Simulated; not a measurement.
The lowest doublet and quartet of FSi (SMILES F[Si]); geometries from B3LYP-D3(BJ)/def2-TZVP, each state relaxed from the structure named, with no frequency check.
Doublet (charge 0, multiplicity 2):
```json
[
 {"atom": "F", "x (Å)": "0.0000", "y (Å)": "0.0000", "z (Å)": "-0.9855"},
 {"atom": "Si", "x (Å)": "0.0000", "y (Å)": "0.0000", "z (Å)": "0.6335"}
]
```

A positive gap puts the quartet lower; no zero-point energy. U- takes an unrestricted doublet. The quartet is unrestricted in single-reference levels. Active spaces average the two states.

Frozen-core correlation.

The values were computed with an electronic-structure code (Gaussian orbitals).

U-PBE/def2-TZVPP gives -82.58 kcal/mol for the gap E(doublet) − E(quartet), vertical, at the doublet's geometry.

**Question.** Where do these levels fall relative to PBE: U-r2SCAN/def2-TZVPP, U-PBE0/def2-TZVPP, U-wB97M-V/def2-TZVPP, U-B2PLYP/def2-TZVPP, U-MP2/cc-pV(Q+d)Z, U-CCSD(T)/cc-pV(Q+d)Z, SC-NEVPT2 on SA-CASSCF(3,4)/cc-pV(Q+d)Z, FIC-MRCISD+Q on SA-CASSCF(3,4)/cc-pV(Q+d)Z.

**Answer.** U-r2SCAN/def2-TZVPP 8.77; U-PBE0/def2-TZVPP 2.35; U-wB97M-V/def2-TZVPP -9.85; U-B2PLYP/def2-TZVPP -3.52; U-MP2/cc-pV(Q+d)Z 5.81; U-CCSD(T)/cc-pV(Q+d)Z 0.57; SC-NEVPT2 on SA-CASSCF(3,4)/cc-pV(Q+d)Z 2.02; FIC-MRCISD+Q on SA-CASSCF(3,4)/cc-pV(Q+d)Z 0.98 kcal/mol. 6 of 8 lie above PBE; the widest gap is to U-wB97M-V/def2-TZVPP.

The program is a quantum-chemistry and plane-wave code.
